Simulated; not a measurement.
## One base run on ZrO2 (P1, 6 atoms in the cell) and variants with one or two settings moved

```yaml
crystal:
  lattice:
    - [4.86771, 0.00000, 0.00000]
    - [0.00000, 4.86771, 0.00000]
    - [0.00000, 0.00000, 3.25880]
  atoms:
    - { symbol: Zr, position: [0.98776, 0.00268, 0.03592] }
    - { symbol: Zr, position: [0.54354, 0.48511, 0.49922] }
    - { symbol: O, position: [0.67341, 0.32966, 0.99736] }
    - { symbol: O, position: [0.29919, 0.67710, 0.02235] }
    - { symbol: O, position: [0.19169, 0.19965, 0.44153] }
    - { symbol: O, position: [0.80441, 0.80580, 0.50363] }
```

Base run A: HSE06, default PAW files made with PBE run with an electronic-structure code, self-consistent single point.

Its settings: basis.ecutwfc = 30.9 Ry; kpoints.mp_grid.grid = 3 3 4; hamiltonian.xc = hse06; hamiltonian.pseudopotentials = {kind: paw} (the program's default PAW files); scf.occupations.method = gaussian; scf.occupations.width = 0.0015 Ry.

The starting cell comes from a database of computed structures (which also holds hypothetical and non-ambient phases and stackings), without a prior relaxation at this level. Its atoms were displaced at random from the sites of space group no. 136. In the base run, with a pressure of about 7 GPa the cell is away from its equilibrium volume at this level. In the base run, forces exceed 1 eV/Å. The program's pressure includes its estimate of the finite-basis (Pulay) stress. Another mesh or the band path of this cell gives a smaller gap, so this value is not converged in the mesh.

ΔF is the free energy per atom less that of run A. A dash stands where there is no value to compare (another energy zero or no entropy term, no result, no spin, no clean gap, or a mesh too coarse for one). Total energies depend on the potentials, the functional and any Hubbard or dispersion term, so they are compared only between runs that share all of them.

Runs:
- B: hamiltonian.xc: hse06 → pbesol [PBEsol]
- C: hamiltonian.xc: hse06 → pbe0 [PBE0]
- D: kpoints.mp_grid.grid: 3 3 4 → 3 3 5
- E: kpoints.mp_grid.grid: 3 3 4 → 4 4 6
- F: kpoints.mp_grid.shift: default → 0.5 0.5 0.5
- G: scf.convergence.dr2_threshold: default (1e-07 eV) → 1e-06 eV
- H: scf.mixing.preconditioner: default (the program chose none) → local_kerker
- I: scf.mixing.algorithm: default (the program chose MSR1) → broyden
- J: scf.mixing.algorithm: default (the program chose MSR1) → broyden; scf.mixing.beta: default → 0.5

```
run  ΔF (meV/atom)  pressure (GPa)  largest force (eV/Å)  gap on the mesh (eV)  k-points
---  -------------  --------------  --------------------  --------------------  --------
A             0.00            6.82                 6.147                 4.473        19
B                –            6.19                 5.709                 2.926        19
C                –            6.85                 6.164                 5.236        19
D            -0.62            6.79                 6.149                 4.543        23
E            -0.62            6.79                 6.150                 4.366        52
F            -1.31            6.77                 6.151                 4.809        18
G             0.00            6.82                 6.147                 4.473        19
H             0.00            6.82                 6.147                 4.473        19
I             0.00            6.82                 6.147                 4.473        19
J             0.00            6.82                 6.147                 4.473        19
```

Run I against A: The free energy stays essentially unchanged (within 1 meV/atom), the pressure stays at 6.82 GPa, the largest force stays at 6.147 eV/Å and the gap on the mesh stays at 4.473 eV.

Run B against A: The pressure goes from 6.82 to 6.19 GPa, the largest force goes from 6.147 to 5.709 eV/Å and the gap on the mesh goes from 4.473 to 2.926 eV.

Keys are those of the program.
